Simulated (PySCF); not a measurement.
Gas-phase reaction: Zn + 2 CCl4 = ZnCl2 + 2 CCl3

Computed with PySCF and rigid-rotor harmonic-oscillator thermochemistry at 1 bar. † marks an energy on the PBE0/def2-TZVP geometry and frequencies; other levels use their own. MP2 and CCSD(T) freeze the core. Open shells (unrestricted): CCl3 (multiplicity 2); the rest are closed-shell singlets. Zn: all electrons, no relativistic terms. MP2 isn't extrapolated to the basis-set limit; its ΔH°(298 K) is -66.1 kJ in def2-SVP and -44.7 kJ in def2-TZVPP. CCSD(T) isn't extrapolated to the basis-set limit; its ΔH°(298 K) is -68.8 kJ in def2-SVP and -67.3 kJ in def2-TZVPP. The harmonic model lacks anharmonicity and excited electronic states, which grow with temperature; levels with a mode under 35 cm⁻¹ are left out. Soft modes under 120 cm⁻¹ make the harmonic entropy rough for ZnCl2.

| level | ΔE electronic, kJ | ΔH°(298 K), kJ | ΔS°(298 K), J/K | ΔG°(600 K), kJ |
|---|---|---|---|---|
| BLYP/def2-TZVP† | -79 | -83 | 100 | -143 |
| CCSD(T)/def2-SVP† | -65 | -69 | 100 | -128 |
| HF/def2-TZVP† | -230 | -234 | 100 | -293 |
| MP2/def2-TZVPP† | -41 | -45 | 100 | -104 |
| PBE/def2-SVP | -75 | -78 | 99 | -137 |
| PBE/def2-TZVP† | -75 | -78 | 100 | -138 |
| PBE0/def2-SVP† | -101 | -104 | 100 | -164 |
| PBE0/def2-TZVP | -102 | -106 | 100 | -165 |
| ωB97M-V/def2-TZVP† | -63 | -66 | 100 | -126 |
| ωB97X-V/def2-TZVP† | -93 | -97 | 100 | -156 |
ΔH° is lowest at HF/def2-TZVP† and highest at MP2/def2-TZVPP†. No reference value is set beside these.
